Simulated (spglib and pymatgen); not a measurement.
```yaml
crystal:
  lattice:
    - [4.63472, 0.00000, 0.00000]
    - [0.00000, 8.52899, 0.00000]
    - [-3.59190, 0.00000, 6.76427]
  atoms:
    - { symbol: Cu, position: [0.00000, 0.50000, 0.50000] }
    - { symbol: Cu, position: [0.00000, 0.00000, 0.00000] }
    - { symbol: Cu, position: [0.50000, 0.50000, 0.00000] }
    - { symbol: Cu, position: [0.50000, 0.00000, 0.50000] }
    - { symbol: P, position: [0.85863, 0.67762, 0.81156] }
    - { symbol: P, position: [0.14137, 0.32238, 0.18844] }
    - { symbol: P, position: [0.14137, 0.17762, 0.68844] }
    - { symbol: P, position: [0.85863, 0.82238, 0.31156] }
    - { symbol: O, position: [0.17315, 0.62639, 0.99120] }
    - { symbol: O, position: [0.82685, 0.37361, 0.00880] }
    - { symbol: O, position: [0.82685, 0.12639, 0.50880] }
    - { symbol: O, position: [0.17315, 0.87361, 0.49120] }
    - { symbol: O, position: [0.79290, 0.61173, 0.61077] }
    - { symbol: O, position: [0.20710, 0.38827, 0.38923] }
    - { symbol: O, position: [0.20710, 0.11173, 0.88923] }
    - { symbol: O, position: [0.79290, 0.88827, 0.11077] }
    - { symbol: O, position: [0.55268, 0.63803, 0.83364] }
    - { symbol: O, position: [0.44732, 0.36197, 0.16636] }
    - { symbol: O, position: [0.44732, 0.13803, 0.66636] }
    - { symbol: O, position: [0.55268, 0.86197, 0.33364] }
    - { symbol: O, position: [0.13363, 0.14118, 0.20790] }
    - { symbol: O, position: [0.86637, 0.85882, 0.79210] }
    - { symbol: O, position: [0.86637, 0.64118, 0.29210] }
    - { symbol: O, position: [0.13363, 0.35882, 0.70790] }
```

Question: Compute the reciprocal basis b1, b2, b3 (a_i·b_j = 2π δ_ij).

Answer: rows in 1/Å:
```
1.3557  0.0000  0.7199
0.0000  0.7367  0.0000
0.0000  0.0000  0.9289
```

Zone volume 0.9277 Å⁻³.

Question: How many irreducible k-points remain of a Γ-centred 11×5×7 mesh, with time reversal?

Answer: 117 of 385.

Coordinates from mp-504265 of the Materials Project (computed, not measured). By spglib and pymatgen, symprec 0.01 Å.
